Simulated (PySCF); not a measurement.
Metal–ligand bonds in Zn(NH2)1–Y. Isolated molecules, 0 K electronic values unless said otherwise. One relaxed conformer stands for each flexible species; it need not be the lowest. Multiplicities are imposed; where one is given, others were not computed. Strings in code marks are SMILES.

Method: PySCF with B3LYP-D3(BJ)/def2-TZVP // TPSS-D3(BJ)/def2-SVP. B3LYP has the VWN-RPA correlation part, as in Gaussian. 

```tsv
species	charge on the central atom (meta-Löwdin) (e)	charge on the central atom (Mulliken) (e)	mean distance from the central atom to its bonded neighbours (Å)	coordination number
ligand removed as a radical ([Zn(NH2)])	0.54	0.22	1.920	1
Y = Cl ([Zn(NH2)(Cl)])	1.17	0.51	1.971	2
Y = F ([Zn(NH2)(F)])	1.25	0.65	1.785	2
Y = OH	1.19	0.52	1.805	2
Y = NH2 ([Zn(NH2)2])	1.12	0.46	1.830	2
Y = CH3 ([Zn(NH2)(CH3)])	1.07	0.42	1.888	2
Y = OCH3 ([Zn(NH2)(OCH3)])	1.20	0.51	1.805	2
free radical N(CH3)2	–	–	–	–
```
